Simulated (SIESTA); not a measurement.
SIESTA run on a (001) slab of Ti (cut from a parent of space group no. 194; 4 atoms in the cell): self-consistent single point

Level of theory: GGA PBE, numerical atomic orbitals DZP, PseudoDojo PBE standard norm-conserving potentials (rewritten from UPF to PSML) (SIESTA).

Input:

```
# files in the folder: Ti.psml (PseudoDojo PBE standard)
SystemName  Ti
SystemLabel ti

NumberOfAtoms                4
NumberOfSpecies              1
%block ChemicalSpeciesLabel
  1 22 Ti
%endblock ChemicalSpeciesLabel
LatticeConstant              2.932207 Ang
%block LatticeVectors
     1.000000000    0.000000000    0.000000000
    -0.500000171    0.866025489    0.000000000
     0.000000000    0.000000000    5.784482473
%endblock LatticeVectors
AtomicCoordinatesFormat      ScaledCartesian
%block AtomicCoordinatesAndAtomicSpecies
    -0.000000614    0.577350614    1.705201804  1
     0.500000443    0.288674874    2.496582636  1
    -0.000000614    0.577350614    3.287934545  1
     0.500000443    0.288674874    4.079280670  1
%endblock AtomicCoordinatesAndAtomicSpecies

XC.functional                GGA
XC.authors                   PBE
PAO.BasisSize                DZP
PAO.EnergyShift              0.005 Ry
MeshCutoff                   300 Ry
%block kgrid.MonkhorstPack
    9   0   0  0.0
    0   9   0  0.0
    0   0   1  0.0
%endblock kgrid.MonkhorstPack
OccupationFunction           MP
OccupationMPOrder            0
ElectronicTemperature        0.272 eV

MaxSCFIterations             150
SCF.Mixer.Method             Pulay
SCF.Mixer.Weight             0.2
SCF.Mixer.History            8
SCF.DM.Tolerance             1.0E-04
Diag.ParallelOverK           true
WriteForces                  true
```

Output (repeated stretches shortened):

```
reinit: Reading from file input.fdf

reinit: System Name: Ti
reinit: System Label: ti

coor:   Atomic-coordinates input format  =     Cartesian coordinates
coor:                                          (in units of alat)

siesta: Atomic coordinates (Bohr) and species
siesta:     -0.00000   3.19914   9.44864  1        1
siesta:      2.77054   1.59957  13.83373  1        2
siesta:     -0.00000   3.19914  18.21867  1        3
siesta:      2.77054   1.59957  22.60357  1        4

siesta: System type = slab

initatomlists: Number of atoms, orbitals, and projectors:      4    76    72

siesta: ******************** Simulation parameters ****************************
redata: Spin configuration                          = none
redata: Time-Reversal Symmetry                      = T
redata: Number of Atomic Species                    =        1
redata: Mesh Cutoff                                 =   300.0000 Ry
redata: Net charge of the system                    =     0.0000 |e|
redata: Min. number of SCF Iter                     =        0
redata: Max. number of SCF Iter                     =      150
redata: SCF convergence failure will abort job
redata: SCF mix quantity                            = Hamiltonian
redata: Mix DM or H after convergence               =   F
redata: Recompute H after scf cycle                 =   F
redata: Mix DM in first SCF step                    =   T
redata: No kicks to SCF
redata: DM Mixing Weight for Kicks                  =     0.5000
redata: Require Harris convergence for SCF          =   F
redata: Harris energy tolerance for SCF             =     0.000100 eV
redata: Require DM convergence for SCF              =   T
redata: DM tolerance for SCF                        =     0.000100
redata: Require EDM convergence for SCF             =   F
redata: EDM tolerance for SCF                       =     0.001000 eV
redata: Require H convergence for SCF               =   T
redata: Hamiltonian tolerance for SCF               =     0.001000 eV
redata: Require (free) Energy convergence for SCF   =   F
redata: (free) Energy tolerance for SCF             =     0.000100 eV
redata: Using DFT-D3 dispersion                     =   F
redata: Using Saved Data (generic)                  =   F
redata: Method of Calculation                       = Diagonalization
redata: Electronic Temperature                      =  3156.4289 K
redata: Number of TDED substeps                     =        3
redata: Dynamics option                             = Single-point calculation
redata: Save all siesta data in one NC              =   F
redata: ***********************************************************************

%block SCF.Mixers
  Pulay
%endblock SCF.Mixers

%block SCF.Mixer.Pulay
  # Mixing method
  method pulay
  variant stable

  # Mixing options
  weight 0.2000
  weight.linear 0.2000
  history 8
%endblock SCF.Mixer.Pulay

DM_history_depth set to one: no extrapolation allowed by default for geometry relaxation
Size of DM history Fstack: 1
Total number of electrons:    48.000000
Total ionic charge:    48.000000

* ProcessorY, Blocksize:    1  64

* Orbital distribution balance (max,min):    76    76

 Kpoints in:           45 . Kpoints trimmed:           41

siesta: k-grid: Number of k-points = 41
siesta: k-points from Monkhorst-Pack grid
siesta: k-cutoff (effective) =     8.481 Ang
siesta: k-point supercell and displacements
siesta: k-grid:     9     0     0      0.000
siesta: k-grid:     0     9     0      0.000
siesta: k-grid:     0     0     1      0.000

diag: Algorithm                                     = D&C
diag: Parallel over k                               =   F
diag: Use parallel 2D distribution                  =   F
diag: Parallel block-size                           = 64
diag: Parallel distribution                         =     1 x     1
diag: Used triangular part                          = Lower
diag: Absolute tolerance                            =  0.100E-15
diag: Orthogonalization factor                      =  0.100E-05
diag: Memory factor                                 =  1.0000

superc: Internal auxiliary supercell:     9 x     9 x     1  =      81
superc: Number of atoms, orbitals, and projectors:    324   6156   5832

                        Single-point calculation

superc: Internal auxiliary supercell:     9 x     9 x     1  =      81
superc: Number of atoms, orbitals, and projectors:    324   6156   5832

outcell: Unit cell vectors (Ang):
        2.932207    0.000000    0.000000
       -1.466104    2.539366    0.000000
        0.000000    0.000000   16.961300

outcell: Cell vector modules (Ang)   :    2.932207    2.932207   16.961300
outcell: Cell angles (23,13,12) (deg):     90.0000     90.0000    120.0000
outcell: Cell volume (Ang**3)        :    126.2929
new_DM -- step:     1
Initializing Density Matrix...

Attempting to read DM from file... Failed...
DM filled with atomic data:

InitMesh: MESH = 30 x 30 x 180 = 162000
InitMesh: Mesh cutoff (required, used) =   300.000   311.264 Ry

stepf: Methfessel-Paxton step function
       Using Hermite-Gauss polynomials of order  0

        iscf     Eharris(eV)        E_KS(eV)     FreeEng(eV)     dDmax    Ef(eV) dHmax(eV)
   scf:    1    -6334.942436    -6425.906678    -6426.146122  1.573160 -5.220016 29.944583
   scf:    2    -4470.539204    -5872.621890    -5872.843826  1.223240 -4.716410147.107195
   scf:    3    -6557.391363    -6451.334170    -6451.615301  1.148003 -4.974380 15.834497
   scf:    4    -6453.806166    -6455.731945    -6456.025159  0.143734 -5.148466  7.575136
   scf:    5    -6452.919362    -6455.836228    -6456.129869  0.067768 -5.165968  7.177890
   scf:    6    -6456.578873    -6456.787353    -6457.091003  0.082399 -5.273556  2.113084
   [... 6 lines left out ...]
   scf:   13    -6456.905961    -6456.905959    -6457.209666  0.000024 -5.283546  0.006679
   scf:   14    -6456.906010    -6456.905985    -6457.209667  0.000289 -5.284911  0.002618
   scf:   15    -6456.906004    -6456.905994    -6457.209668  0.000144 -5.285696  0.001108
   scf:   16    -6456.905992    -6456.905993    -6457.209668  0.000028 -5.285798  0.001409
   scf:   17    -6456.905980    -6456.905987    -6457.209668  0.000066 -5.285670  0.000202

SCF Convergence by DM+H criterion
max |DM_out - DM_in|         :     0.0000662348
max |H_out - H_in|      (eV) :     0.0002019850
SCF cycle converged after 17 iterations

Using DM_out to compute the final energy and forces

siesta: E_KS(eV) =            -6456.9060

siesta: E_KS - E_eggbox =     -6456.9060

siesta: Atomic forces (eV/Ang):
     1   -0.000002    0.000002    0.447545
     2   -0.000002    0.000001   -0.617860
     3    0.000002   -0.000001    0.617372
     4    0.000002   -0.000001   -0.447279
   Tot    0.000000   -0.000000   -0.000221
   Max    0.617860
   Res    0.311349    sqrt( Sum f_i^2 / 3N )
   Max    0.617860    constrained

Stress tensor Voigt[x,y,z,yz,xz,xy] (kbar):       24.21       24.23       21.16        0.00       -0.00        0.01
(Free)E + p*V (eV/cell)    -6459.0384
Target enthalpy (eV/cell)    -6457.2097

siesta: Program's energy decomposition (eV):
siesta: Ebs     =     -1524.384715
siesta: Eions   =      9635.600276
siesta: Ena     =      1445.175660
siesta: Ekin    =      2563.847494
siesta: Enl     =        53.934706
siesta: Eso     =         0.000000
siesta: Edftu   =         0.000000
siesta: DEna    =        61.572312
siesta: DUscf   =         1.411967
siesta: DUext   =         0.000000
siesta: Ex      =      -881.990484
siesta: Ec      =       -65.257365
siesta: Exc     =      -947.247850
siesta: Eharris =     -6456.905980
siesta: Etot    =     -6456.905987
siesta: FreeEng =     -6457.209668

siesta: Atomic forces (eV/Ang):
siesta:      1   -0.000002    0.000002    0.447545
siesta:      2   -0.000002    0.000001   -0.617860
siesta:      3    0.000002   -0.000001    0.617372
siesta:      4    0.000002   -0.000001   -0.447279
siesta: ----------------------------------------
siesta:    Tot    0.000000   -0.000000   -0.000221

siesta: Stress tensor (static) (eV/Ang**3):
siesta:     0.015111    0.000009   -0.000000
siesta:     0.000009    0.015121    0.000000
siesta:    -0.000000    0.000000    0.013207

siesta: Cell volume =        126.292937 Ang**3

siesta: Pressure (static):
siesta:                Solid            Molecule  Units
siesta:          -0.00015771         -0.00010937  Ry/Bohr**3
siesta:          -0.01447981         -0.01004187  eV/Ang**3
siesta:         -23.19921420        -16.08884557  kBar

siesta: Electric dipole (a.u.)  =    0.000000    0.000000    0.000018
siesta: Electric dipole (Debye) =    0.000000    0.000000    0.000046
```

The run converged in 17 iterations.

The starting cell comes from a database of computed structures (which also holds hypothetical and non-ambient phases and stackings), without a prior relaxation at this level. The slab is cut from that crystal, and its faces are unrelaxed. Its lattice was rescaled in the plane by a random factor within 2.5 % of one. Spin polarisation is off. Values carry the incompleteness of an atom-centred basis.

Cost on one core of a shared machine: roughly 30 s.
